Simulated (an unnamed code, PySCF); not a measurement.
Gas-phase reaction (SMILES): OB(O)c1ccccc1 [phenylboronic acid] + Cl (HCl) -> OB(O)Cl [chloroboronic acid] + c1ccccc1 [benzene]; hydrogen chloride cleaves one B-C bond, a model of a ligand-exchange step.

Each molecule is optimised on its own at B3LYP-D3(BJ)/def2-TZVP (unnamed code), one conformer each, not searched for the lowest. Cores are frozen in the correlated levels unless marked. No spin-orbit coupling. No relativistic terms. Basis-set limits of correlation are two-point, X^-3; Hartree-Fock from the larger set. The bracket is a focal-point correction in the basis named. Unstable Hartree-Fock reference: OB(O)c1ccccc1, c1ccccc1. Thermal terms are rigid-rotor harmonic-oscillator values from B3LYP-D3(BJ) frequencies (unnamed code or PySCF) at 298.15 K and 1 atm. 1 Eh = 627.5095 kcal/mol.

```json
[
 {"species": "OB(O)c1ccccc1", "E, RI-MP2/CBS(cc-pV(T+d)Z,cc-pV(Q+d)Z)+[CCSD(T)-MP2]/cc-pV(T+d)Z (unnamed code) (Eh)": "-407.79327", "E, PBE/def2-TZVPD (unnamed code) (Eh)": "-407.92773", "H - E (Eh)": "0.13358"},
 {"species": "Cl (HCl)", "E, RI-MP2/CBS(cc-pV(T+d)Z,cc-pV(Q+d)Z)+[CCSD(T)-MP2]/cc-pV(T+d)Z (unnamed code) (Eh)": "-460.37804", "E, PBE/def2-TZVPD (unnamed code) (Eh)": "-460.62833", "H - E (Eh)": "0.01000"},
 {"species": "OB(O)Cl", "E, RI-MP2/CBS(cc-pV(T+d)Z,cc-pV(Q+d)Z)+[CCSD(T)-MP2]/cc-pV(T+d)Z (unnamed code) (Eh)": "-636.26745", "E, PBE/def2-TZVPD (unnamed code) (Eh)": "-636.55657", "H - E (Eh)": "0.04002"},
 {"species": "c1ccccc1", "E, RI-MP2/CBS(cc-pV(T+d)Z,cc-pV(Q+d)Z)+[CCSD(T)-MP2]/cc-pV(T+d)Z (unnamed code) (Eh)": "-231.92167", "E, PBE/def2-TZVPD (unnamed code) (Eh)": "-232.01963", "H - E (Eh)": "0.10557"}
]
```

Task: Work out ΔE and ΔH at 298.15 K at the first level, then ΔH at the second.

Result: 
1. ΔE = [(-636.26745) + (-231.92167)] - [(-407.79327) + (-460.37804)] = -0.01781 Eh = -11.2 kcal/mol at RI-MP2/CBS(cc-pV(T+d)Z,cc-pV(Q+d)Z)+[CCSD(T)-MP2]/cc-pV(T+d)Z.
2. The terms H - E add up to 0.00201 Eh, so ΔH = (-0.01781 + (0.00201))×627.5095 = -9.9 kcal/mol.
3. At PBE/def2-TZVPD the same steps give ΔE = -12.6 and ΔH = -11.4 kcal/mol, a shift of -1.5 from the first level.
4. These values are not checked against measurement here, since the tables used lack a sound gas-phase enthalpy of formation for at least one species.
